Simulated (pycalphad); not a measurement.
All values are pycalphad results on the COST 507 light-alloy database (1999) (1 atm), not direct measurements. These are 1990s assessments: newer ones move some temperatures and phases. Kinetics are ignored, which matters at the lower temperatures.

V-10.3Zr (at.%): equilibrium cooling sequence

```json
[
 {"T (°C)": "1785.3", "phases above": "liquid", "phases below": "bcc + liquid"},
 {"T (°C)": "1279.6", "phases above": "bcc + liquid", "phases below": "bcc + V2ZR"}
]
```

Changes were sought between steps of 50 K, so a narrower field can be missed.

Database names, with the compositions (at.%) that they take in these runs: V2ZR: V 67 Zr 33.
